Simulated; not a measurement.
Cartesian coordinates (Å):
```xyz
9

O     -1.4131     0.5248    -1.0129
C     -0.8163    -0.5096    -0.2607
C      0.5546    -0.1873     0.1836
C      1.5602     0.5940     0.1972
O      1.3983    -0.8637     1.0248
H     -1.4603     1.3177    -0.4665
H     -1.4002    -0.7817     0.6291
H     -0.7790    -1.3935    -0.9022
H      2.3559     1.2993     0.2343
```
Charge 0, multiplicity 1.

Calculation: the program with frozen-core CCSD(T)/cc-pVTZ // B3LYP-D3(BJ)/def2-TZVP. The restricted HF reference is unstable towards unrestricted orbitals.

```json
{
 "HF energy": "-265.58087 Ha",
 "MP2 correlation energy": "-0.95920 Ha"
}
```

Q: Estimate the CCSD correlation energy, the (T) correction, the total energy and the T1 diagnostic.

A: 
```
Item                             Value
-----------------------  -------------
CCSD correlation energy    -0.97446 Ha
(T) correction             -0.04592 Ha
CCSD(T) total energy     -266.60125 Ha
T1 diagnostic                    0.017
```
